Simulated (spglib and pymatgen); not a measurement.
# GdMnSi: a form to analyse

The cell below is in an arbitrary setting: basis, origin, orientation and order of atoms are not standard.

```cif
data_Gd2Mn2Si2
_chemical_formula_sum 'Gd2 Mn2 Si2'
_space_group_name_H-M_alt 'P 1'
_space_group_IT_number 1
_cell_length_a 8.34444
_cell_length_b 8.34444
_cell_length_c 7.31126
_cell_angle_alpha 151.185
_cell_angle_beta 151.185
_cell_angle_gamma 39.852
loop_
_space_group_symop_operation_xyz
  'x, y, z'
loop_
_atom_site_label
_atom_site_type_symbol
_atom_site_fract_x
_atom_site_fract_y
_atom_site_fract_z
_atom_site_occupancy
Gd1 Gd 0.59120 0.78720 0.07172 1
Gd2 Gd 0.09120 0.28720 0.75788 1
Mn1 Mn 0.59120 0.28720 0.91480 1
Mn2 Mn 0.09120 0.78720 0.91480 1
Si1 Si 0.09120 0.28720 0.20261 1
Si2 Si 0.59120 0.78720 0.62699 1
```

Question: What is the symmetry of this crystal? Give space group, standard cell and sites.

Answer: Tetragonal, point group 4/mmm, Pearson symbol tP6; the primitive cell holds 6 atoms. Sites, in one of the equivalent choices of origin:

Space group P4/nmm, origin choice 1 (No. 129); a = 4.0218 Å, b = 4.0218 Å, c = 7.3113 Å, α = 90.00°, β = 90.00°, γ = 90.00°

```json
[
 {"atom": "Gd", "site": "2c", "symmetry": "4mm", "x": "0.0000", "y": "0.5000", "z": "0.3431"},
 {"atom": "Mn", "site": "2a", "symmetry": "-4m2", "x": "0.0000", "y": "0.0000", "z": "0.0000"},
 {"atom": "Si", "site": "2c", "symmetry": "4mm", "x": "0.5000", "y": "0.0000", "z": "0.2122"}
]
```

Structure: Materials Project mp-20553, relaxed with DFT. Analysis: spglib and pymatgen, 0.01 Å.
